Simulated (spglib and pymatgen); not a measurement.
Simulated powder pattern, Co Kα, λ = 1.79026 Å (kinematic, ideal powder, no thermal factors, no anomalous dispersion; the 14 strongest lines at most, above 1 %, up to 2θ = 90°):

```
2θ (°)  I/Imax (%)
------  ----------
26.00           10
37.10          8.3
45.86          100
53.47           47
60.39          4.1
66.87          3.0
79.02           29
84.87          2.1
```

Problem. Pick the candidate that matches the pattern.
A) ScPd3, Pm-3m (No. 221), a = b = c = 3.9796 Å, α = β = γ = 90.00°
B) PdCl2, P2/m (No. 10), a = 4.3703 Å, b = 3.4202 Å, c = 11.8752 Å, α = γ = 90.00°, β = 93.16°
C) GePd5, C2/m (No. 12), a = 5.5414 Å, b = 7.7212 Å, c = 8.4933 Å, α = γ = 90.00°, β = 97.99°
D) ScI3, P6₃/mmc (No. 194), a = b = 10.8119 Å, c = 3.8134 Å, α = β = 90.00°, γ = 120.00°

Solution. A, ScPd3, Pm-3m (No. 221), a = b = c = 3.9796 Å, α = β = γ = 90.00°

Other candidates: ScI3, DFT-relaxed, Materials Project mp-1186991; PdCl2, DFT-relaxed, Materials Project mp-1018888; GePd5, DFT-relaxed, Materials Project mp-1103057.

Structure: Materials Project mp-2677, relaxed with DFT. Worked out with spglib and pymatgen to 0.01 Å.
